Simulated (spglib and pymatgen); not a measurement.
**Yb$_{2}$MnSe$_{4}$ structure problem**

Space group Fd-3m, origin choice 1 (No. 227); a = b = c = 11.475 Å, α = β = γ = 90.00°

```tsv
atom	site	symmetry	x	y	z
Yb	16d	.-3m	0.6250	0.6250	0.6250
Mn	8a	-43m	0.0000	0.0000	0.0000
Se	32e	.3m	0.3698	0.3698	0.3698
```

Q: Compute the powder pattern for Co Kα radiation (λ = 1.79026 Å).

A: Simulated powder pattern, Co Kα, λ = 1.79026 Å (kinematic, ideal powder, no thermal factors, no anomalous dispersion; the 30 strongest lines at most, above 1 %, up to 2θ = 90°):

```json
[
 {"2θ (°)": "15.53", "I/Imax (%)": "34", "hkl": "(111)"},
 {"2θ (°)": "25.49", "I/Imax (%)": "4.6", "hkl": "(220)"},
 {"2θ (°)": "29.99", "I/Imax (%)": "84", "hkl": "(311)"},
 {"2θ (°)": "36.36", "I/Imax (%)": "99", "hkl": "(400)"},
 {"2θ (°)": "39.76", "I/Imax (%)": "22", "hkl": "(331)"},
 {"2θ (°)": "44.94", "I/Imax (%)": "1.8", "hkl": "(422)"},
 {"2θ (°)": "47.83", "I/Imax (%)": "28", "hkl": "(511)+(333)"},
 {"2θ (°)": "52.37", "I/Imax (%)": "100", "hkl": "(440)"},
 {"2θ (°)": "54.97", "I/Imax (%)": "10", "hkl": "(531)"},
 {"2θ (°)": "61.53", "I/Imax (%)": "12", "hkl": "(533)"},
 {"2θ (°)": "65.43", "I/Imax (%)": "25", "hkl": "(444)"},
 {"2θ (°)": "67.71", "I/Imax (%)": "6.3", "hkl": "(711)+(551)"},
 {"2θ (°)": "71.43", "I/Imax (%)": "1.0", "hkl": "(642)"},
 {"2θ (°)": "73.63", "I/Imax (%)": "24", "hkl": "(731)+(553)"},
 {"2θ (°)": "77.23", "I/Imax (%)": "16", "hkl": "(800)"},
 {"2θ (°)": "79.37", "I/Imax (%)": "5.2", "hkl": "(733)"},
 {"2θ (°)": "85.00", "I/Imax (%)": "11", "hkl": "(751)+(555)"},
 {"2θ (°)": "88.49", "I/Imax (%)": "35", "hkl": "(840)"}
]
```

The structure is the DFT-relaxed one (GGA, GGA+U or r2SCAN) of Materials Project entry mp-19719. Worked out with spglib and pymatgen to 0.01 Å.
